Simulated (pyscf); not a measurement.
`[SiH3][SiH]([SiH3])[GeH3]` + `[ClH]` → `[SiH3][SiH]([Cl])[GeH3]` + `[SiH4]` (four-centre exchange; singlet surface; Si–Si, Cl–H broken, Cl–Si, H–Si formed). Optimised with ωB97X-D3(BJ)/def2-SVP in PySCF. Energies in kcal/mol from the separated reactants.

```csv
level,barrier,reaction energy
ωB97X-D3(BJ)/def2-TZVP,36.8,-17.1
r²SCAN/def2-TZVP,34.4,-18.0
B3LYP-D3(BJ)/def2-TZVP,34.7,-18.8
PBE0-D3(BJ)/def2-TZVP,34.7,-15.9
M06-2X/def2-TZVP,35.9,-20.1
HF/def2-TZVP,55.7,-23.8
```

The functionals in the table span 2.4 kcal/mol in this barrier, from r²SCAN to ωB97X-D3(BJ)/def2-TZVP. At the saddle there is also a short H–Si contact that neither side keeps. One saddle was located; it need not be the lowest between these sides. Elements up to Kr have no core potential and no relativistic terms here.
